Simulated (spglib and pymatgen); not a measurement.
# Cs$_{2}$HgCl$_{4}$: a form to analyse

Space group P2₁2₁2₁ (No. 19); a = 7.5906 Å, b = 9.9267 Å, c = 13.7489 Å, α = β = γ = 90.00°

```json
[
 {"atom": "Cs", "site": "4a", "symmetry": "1", "x": "0.4924", "y": "0.2664", "z": "0.3203"},
 {"atom": "Cs", "site": "4a", "symmetry": "1", "x": "0.0077", "y": "0.8650", "z": "0.4276"},
 {"atom": "Hg", "site": "4a", "symmetry": "1", "x": "0.0069", "y": "0.4603", "z": "0.4252"},
 {"atom": "Cl", "site": "4a", "symmetry": "1", "x": "0.4945", "y": "0.4295", "z": "0.0931"},
 {"atom": "Cl", "site": "4a", "symmetry": "1", "x": "0.0390", "y": "0.2137", "z": "0.4193"},
 {"atom": "Cl", "site": "4a", "symmetry": "1", "x": "0.7320", "y": "0.0803", "z": "0.1506"},
 {"atom": "Cl", "site": "4a", "symmetry": "1", "x": "0.2554", "y": "0.0684", "z": "0.1525"}
]
```

### Question
Which lines does a powder of this crystal give with Cu Kα radiation (λ = 1.54184 Å)?

### Answer
Simulated powder pattern, Cu Kα, λ = 1.54184 Å (kinematic, ideal powder, no thermal factors, no anomalous dispersion; the 30 strongest lines at most, above 1 %, up to 2θ = 90°):

```tsv
2θ (°)	I/Imax (%)	hkl
12.88	22	(002)
15.68	28	(012)
16.05	40	(111)
19.58	18	(112)
21.39	22	(120)
22.09	19	(022)
22.36	40	(121)
22.66	100	(103)
23.44	76	(200)
25.05	22	(122)
25.92	14	(004)
26.47	24	(023)
26.83	15	(202)
29.97	15	(032)
30.17	58	(131)
30.35	25	(221)
31.92	18	(213)
32.26	17	(132)
32.43	22	(222)
34.70	31	(105)
35.65	30	(223)
37.74	18	(034)
40.73	21	(303)
44.90	24	(234)
45.61	18	(331)
47.94	17	(400)
49.99	16	(226)
52.44	19	(251)
54.75	27	(154)
65.66	16	(354)
```

The structure is the DFT-relaxed one (GGA, GGA+U or r2SCAN) of Materials Project entry mp-1193711. (spglib and pymatgen; tolerance 0.01 Å.)
